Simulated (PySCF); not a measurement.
Gas-phase reaction: SiH₂F + 4 SiCl₄ + 3 H ⇌ 5 SiHCl₃ + ClF

Energies from PySCF, thermal terms from the rigid-rotor harmonic-oscillator model, ideal gas at 1 bar. † marks an energy on the PBE0/def2-TZVP geometry and frequencies; other levels use their own. CCSD(T) freezes the core. 6-31G* has spherical d functions here. Open shells (unrestricted): SiH₂F (multiplicity 2), H (multiplicity 2); the rest are closed-shell singlets. B3LYP is the form with VWN-RPA correlation. SiH₂F: computed as isolated molecules; such fragments, hydroxides, amides, oligomers or adducts are transient or little studied in the gas. CCSD(T) isn't extrapolated to the basis-set limit.

CCSD(T)/def2-SVP† gives ΔH°(298 K) = -317 kJ.

Problem. What do PBE/def2-SVP, B3LYP/6-31G*, ωB97M-V/def2-TZVP† give?

Solution. PBE/def2-SVP: -321 kJ; B3LYP/6-31G*: -386 kJ; ωB97M-V/def2-TZVP†: -342 kJ. For scale, ΔH°(298 K) is -317 kJ at this level, -342 kJ at ωB97M-V/def2-TZVP†, and runs from -755 to -172 kJ over the 20 levels computed.
